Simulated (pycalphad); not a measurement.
# Effect of Mn content in Al-Mg-Mn-Fe

Source of the numbers: pycalphad with the COST 507 light-alloy database (1999); pressure 1 atm. The data set is of 1999 and partly superseded. Not assessed as a whole: an extrapolation from subsystems, which can miss ternary compounds. Amounts are mole fractions of atoms.

```json
[
 {"alloy": "Al-2.67Mg-0.21Mn-0.62Fe (at.%)", "liquidus (K)": "938", "first solid": "AL13FE4", "solidus (K)": "892", "phases at 650 K": "fcc 0.95, AL6MN 0.04, AL13FE4 0.01"},
 {"alloy": "Al-2.67Mg-0.42Mn-0.62Fe (at.%)", "liquidus (K)": "947", "first solid": "AL13FE4", "solidus (K)": "891", "phases at 650 K": "fcc 0.93, AL6MN 0.07"},
 {"alloy": "Al-2.67Mg-0.84Mn-0.62Fe (at.%)", "liquidus (K)": "968", "first solid": "AL6MN", "solidus (K)": "889", "phases at 650 K": "fcc 0.90, AL6MN 0.10"},
 {"alloy": "Al-2.67Mg-1.68Mn-0.62Fe (at.%)", "liquidus (K)": "997", "first solid": "AL6MN", "solidus (K)": "887", "phases at 650 K": "fcc 0.84, AL6MN 0.16"}
]
```

Database names, with the compositions (at.%) that they take in these runs: AL13FE4: Al 76 Fe 21-23 Mn 0-3; AL6MN: Al 86 Fe 4-11 Mn 4-10.
